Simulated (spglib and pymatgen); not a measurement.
## PrSiAs$_{3}$: one structure

Here is the system:

```
PrSiAs3
1.0
    6.02316     0.00000     0.00000
    0.00000    26.68343     0.00000
    0.00000     0.00000     5.95278
Pr Si As
8 8 24
Cartesian
  3.13566  10.92953   4.49554
  2.88750  15.75390   1.51915
  5.89908  24.27125   1.51915
  0.12408   2.41218   4.49554
  0.13251  10.80946   1.51558
  5.89065  15.87397   4.49197
  2.87907  24.15117   4.49197
  3.14409   2.53226   1.51558
  2.67428   7.85827   1.98287
  3.34888  18.82516   4.95926
  0.33730  21.19999   4.95926
  5.68586   5.48344   1.98287
  0.69206   7.78889   4.95509
  5.33110  18.89454   1.97870
  2.31952  21.13061   1.97870
  3.70364   5.55282   4.95509
  0.09396  10.00362   4.47411
  5.92920  16.67981   1.49772
  2.91762  23.34533   1.49772
  3.10554   3.33810   4.47411
  3.17240  10.08900   1.49831
  2.85076  16.59443   4.47470
  5.86234  23.43072   4.47470
  0.16082   3.25271   1.49831
  4.76311  13.29368   2.84960
  1.26005  13.38975   5.82599
  4.27163  26.63540   5.82599
  1.75153   0.04803   2.84960
  1.28233  13.38174   3.23415
  4.74083  13.30169   0.25776
  1.72925   0.04003   0.25776
  4.29391  26.64340   3.23415
  0.40777   7.66882   1.36497
  5.61539  19.01461   4.34136
  2.60381  21.01053   4.34136
  3.41935   5.67290   1.36497
  2.96641   7.75687   4.34434
  3.05675  18.92656   1.36795
  0.04517  21.09859   1.36795
  5.97799   5.58484   4.34434
```

Task: Determine the space group and list the independent atoms.

Result: Orthorhombic, point group mm2, Pearson symbol oP40; the primitive cell holds 40 atoms. Sites, in one of the equivalent choices of origin:

Space group Pna2₁ (No. 33); a = 6.023 Å, b = 26.683 Å, c = 5.953 Å, α = β = γ = 90.00°

```
atom  site  symmetry       x       y       z
----  ----  --------  ------  ------  ------
Pr      4a         1  0.0206  0.0904  0.7552
Pr      4a         1  0.0220  0.4051  0.2546
Si      4a         1  0.4440  0.2945  0.3331
Si      4a         1  0.1149  0.2919  0.8324
As      4a         1  0.0156  0.3749  0.7516
As      4a         1  0.0267  0.1219  0.2517
As      4a         1  0.2908  0.0018  0.4787
As      4a         1  0.2871  0.0015  0.0433
As      4a         1  0.0677  0.2874  0.2293
As      4a         1  0.0075  0.7907  0.2298
```

The structure is the DFT-relaxed one (GGA, GGA+U or r2SCAN) of Materials Project entry mp-1202224. Analysis: spglib and pymatgen, 0.01 Å.
